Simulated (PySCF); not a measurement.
Gas-phase reaction: SnCl₄ + 2 F ⇌ SnF₂ + 2 Cl₂

Computed with PySCF (xtb for GFN2) and rigid-rotor harmonic-oscillator thermochemistry at 1 bar. † marks an energy on the PBE0/def2-TZVP geometry and frequencies; other levels use their own. MP2 and CCSD(T) freeze the core. Open shells (unrestricted): F (multiplicity 2, electronic degeneracy 6); the rest are closed-shell singlets. GFN2 has no spin-polarisation term. Spin-orbit splitting is ignored; it lowers the true energy and changes the entropy of F. B3LYP is the form with VWN-RPA correlation. Sn: scalar-relativistic def2 core potential, no spin-orbit coupling. MP2 isn't extrapolated to the basis-set limit; its ΔH°(298 K) is -84.4 kJ in def2-SVP and -182.8 kJ in def2-TZVPP. CCSD(T) isn't extrapolated to the basis-set limit; its ΔH°(298 K) is -74.4 kJ in def2-SVP and -152.6 kJ in def2-TZVPP. The harmonic model lacks anharmonicity and excited electronic states, which grow with temperature; levels with a mode under 35 cm⁻¹ are left out. Soft modes under 120 cm⁻¹ make the harmonic entropy rough for SnCl₄.

```tsv
level	ΔE electronic, kJ	ΔH°(298 K), kJ	ΔS°(298 K), J/K	ΔG°(600 K), kJ
B3LYP/def2-TZVP†	-225	-228	39	-248
BLYP/def2-TZVP†	-296	-298	39	-318
CCSD(T)/def2-TZVPP†	-151	-153	39	-173
GFN2-xTB	-418	-421	35	-440
MP2/def2-SVP†	-82	-84	39	-105
PBE0/def2-QZVP†	-184	-186	39	-207
PBE0/def2-SVP†	-111	-113	39	-134
PBE0/def2-TZVP	-174	-176	39	-197
ωB97M-V/def2-TZVP†	-183	-185	39	-206
```
ΔH° is lowest at GFN2-xTB and highest at MP2/def2-SVP†. No reference value is set beside these.
